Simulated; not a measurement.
Parameter sweep on BeSe (Pm-3m, 2 atoms in the cell)

BeSe has the cubic space group Pm-3m (No. 221), the CsCl type structure, Pearson symbol cP2. Cell: a = 2.824 Å, b = 2.824 Å, c = 2.824 Å, α = 90.00°, β = 90.00°, γ = 90.00°. Be on 1a has 8 Se at 2.446 Å (cubic). Se on 1b is coordinated by 8 Be at 2.446 Å and 6 Se at 2.824 Å. (Neighbours: up to the widest gap in distance over summed covalent radii, below 1.35, at either atom; cation-cation and far metal-metal contacts left out.)

Base run A: LDA (PW92), default PAW files made with PBE, self-consistent single point.

Its settings: basis.ecutwfc = 420 eV; kpoints.mp_grid.grid = 12 12 12; hamiltonian.xc = lda; hamiltonian.pseudopotentials = {kind: paw} (the program's default PAW files); scf.occupations.method = cold; scf.occupations.width = 0.136 eV.

The starting cell was generated: these elements placed on a structure prototype, without a prior relaxation; it need not be a known phase or ordering of this composition. In the base run, with a pressure of about 30 GPa the cell is away from its equilibrium volume at this level. The program's pressure includes its estimate of the finite-basis (Pulay) stress. The run gives no clean gap (levels at the Fermi energy touch, overlap or are partly filled at this smearing), which alone does not show that the compound is a metal.

ΔF is the free energy per atom less that of run A. 

The first pressure column holds the program's estimate of the finite-basis (Pulay) stress, which hides part of the cutoff error; the other is without it.

In some runs the Pulay estimate is large (up to 24 GPa), a sign of a cutoff far from converged.

```tsv
run	change	ΔF (meV/atom)	pressure (GPa)	pressure at a fixed set of plane waves (GPa)
A	base	0.00	30.37	30.33
B	lattice scaled by 0.97	246.0	50.64	50.59
C	lattice scaled by 0.97; basis.ecutwfc: 420 eV → 250 eV	455.0	51.84	27.69
D	lattice scaled by 0.985	109.4	40.02	39.97
E	lattice scaled by 0.985; basis.ecutwfc: 420 eV → 250 eV	316.5	40.92	18.03
F	lattice scaled by 1.015	-83.7	22.04	22.00
G	lattice scaled by 1.015; basis.ecutwfc: 420 eV → 250 eV	117.6	22.37	2.03
H	lattice scaled by 1.03	-144.7	15.05	15.01
I	lattice scaled by 1.03; basis.ecutwfc: 420 eV → 250 eV	56.4	15.16	-4.21
J	basis.ecutwfc: 420 eV → 250 eV	203.7	31.14	9.36
```

Run C against A: The free energy rises by 455 meV/atom and the pressure goes from 30.37 to 51.84 GPa.

Run D against A: The free energy rises by 109 meV/atom and the pressure goes from 30.37 to 40.02 GPa.

Keys are those of the program.
